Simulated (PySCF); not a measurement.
Computed IR spectrum (relative IR intensity) of a molecule C4H5BO2. Geometry optimised at PBE-D3(BJ)/def2-SVP. Other conformers were not sampled. All values below come from PBE-D3(BJ)/def2-SVP run with PySCF 2.14.0. Frequencies are harmonic and unscaled.

| ν (cm⁻¹) | relative intensity |
|---|---|
| 94 | 2.3 |
| 177 | 4.6 |
| 460 | 2.3 |
| 657 | 9.8 |
| 885 | 46 |
| 902 | 2.0 |
| 957 | 17 |
| 966 | 15 |
| 979 | 17 |
| 1010 | 7.3 |
| 1133 | 49 |
| 1204 | 28 |
| 1329 | 33 |
| 1392 | 12 |
| 1431 | 86 |
| 1625 | 40 |
| 1835 | 100 |
| 2973 | 16 |
| 3048 | 7.3 |
| 3055 | 5.5 |
| 3078 | 4.7 |
| 3153 | 3.1 |

Q: Pick the molecule that these values belong to.
A. C=C1OC(=C)B1O
B. CB1C(=O)CC1=O
C. C=C1CB(O)C1=O
D. C=CB1OCC1=O

A: D, C=CB1OCC1=O
